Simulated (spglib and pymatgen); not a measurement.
# Cs2KGaF6 in Fm-3m

Space group Fm-3m (No. 225); a = b = c = 9.157 Å, α = β = γ = 90.00°

```csv
atom,site,symmetry,x,y,z
K,4b,m-3m,0.5000,0.5000,0.5000
Cs,8c,-43m,0.2500,0.2500,0.2500
Ga,4a,m-3m,0.0000,0.0000,0.0000
F,24e,4m.m,0.0000,0.0000,0.2119
```

Question: List all atoms of the conventional cell.

Answer: 40 atoms, in fractional coordinates:

| atom | x | y | z |
|---|---|---|---|
| K | 0.0000 | 0.0000 | 0.5000 |
| K | 0.0000 | 0.5000 | 0.0000 |
| K | 0.5000 | 0.0000 | 0.0000 |
| K | 0.5000 | 0.5000 | 0.5000 |
| Cs | 0.2500 | 0.2500 | 0.2500 |
| Cs | 0.2500 | 0.2500 | 0.7500 |
| Cs | 0.2500 | 0.7500 | 0.2500 |
| Cs | 0.2500 | 0.7500 | 0.7500 |
| Cs | 0.7500 | 0.2500 | 0.2500 |
| Cs | 0.7500 | 0.2500 | 0.7500 |
| Cs | 0.7500 | 0.7500 | 0.2500 |
| Cs | 0.7500 | 0.7500 | 0.7500 |
| Ga | 0.0000 | 0.0000 | 0.0000 |
| Ga | 0.0000 | 0.5000 | 0.5000 |
| Ga | 0.5000 | 0.0000 | 0.5000 |
| Ga | 0.5000 | 0.5000 | 0.0000 |
| F | 0.0000 | 0.0000 | 0.2119 |
| F | 0.0000 | 0.0000 | 0.7881 |
| F | 0.0000 | 0.2119 | 0.0000 |
| F | 0.0000 | 0.2881 | 0.5000 |
| F | 0.0000 | 0.5000 | 0.2881 |
| F | 0.0000 | 0.5000 | 0.7119 |
| F | 0.0000 | 0.7119 | 0.5000 |
| F | 0.0000 | 0.7881 | 0.0000 |
| F | 0.2119 | 0.0000 | 0.0000 |
| F | 0.2119 | 0.5000 | 0.5000 |
| F | 0.2881 | 0.0000 | 0.5000 |
| F | 0.2881 | 0.5000 | 0.0000 |
| F | 0.5000 | 0.0000 | 0.2881 |
| F | 0.5000 | 0.0000 | 0.7119 |
| F | 0.5000 | 0.2119 | 0.5000 |
| F | 0.5000 | 0.2881 | 0.0000 |
| F | 0.5000 | 0.5000 | 0.2119 |
| F | 0.5000 | 0.5000 | 0.7881 |
| F | 0.5000 | 0.7119 | 0.0000 |
| F | 0.5000 | 0.7881 | 0.5000 |
| F | 0.7119 | 0.0000 | 0.5000 |
| F | 0.7119 | 0.5000 | 0.0000 |
| F | 0.7881 | 0.0000 | 0.0000 |
| F | 0.7881 | 0.5000 | 0.5000 |

Coordinates from mp-989531 of the Materials Project (computed, not measured). By spglib and pymatgen, symprec 0.01 Å.
